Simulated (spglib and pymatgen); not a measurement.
# Cs₃Bi₂ in C2/c

Space group C2/c (No. 15); a = 10.122 Å, b = 10.524 Å, c = 10.327 Å, α = 90.00°, β = 104.63°, γ = 90.00°

```
atom  site  symmetry       x       y       z
----  ----  --------  ------  ------  ------
Cs      4e         2  0.0000  0.1583  0.7500
Cs      8f         1  0.2900  0.0486  0.5169
Bi      8f         1  0.0965  0.2148  0.1633
```

Q: Generate every atomic position in the conventional cell.

A: 20 atoms, in fractional coordinates:

| atom | x | y | z |
|---|---|---|---|
| Cs | 0.0000 | 0.1583 | 0.7500 |
| Cs | 0.0000 | 0.8417 | 0.2500 |
| Cs | 0.5000 | 0.3417 | 0.2500 |
| Cs | 0.5000 | 0.6583 | 0.7500 |
| Cs | 0.2100 | 0.4514 | 0.4831 |
| Cs | 0.2100 | 0.5486 | 0.9831 |
| Cs | 0.2900 | 0.0486 | 0.5169 |
| Cs | 0.2900 | 0.9514 | 0.0169 |
| Cs | 0.7100 | 0.0486 | 0.9831 |
| Cs | 0.7100 | 0.9514 | 0.4831 |
| Cs | 0.7900 | 0.4514 | 0.0169 |
| Cs | 0.7900 | 0.5486 | 0.5169 |
| Bi | 0.0965 | 0.2148 | 0.1633 |
| Bi | 0.0965 | 0.7852 | 0.6633 |
| Bi | 0.4035 | 0.2852 | 0.8367 |
| Bi | 0.4035 | 0.7148 | 0.3367 |
| Bi | 0.5965 | 0.2852 | 0.6633 |
| Bi | 0.5965 | 0.7148 | 0.1633 |
| Bi | 0.9035 | 0.2148 | 0.3367 |
| Bi | 0.9035 | 0.7852 | 0.8367 |

Coordinates from mp-574498 of the Materials Project (computed, not measured). Analysis: spglib and pymatgen, 0.01 Å.
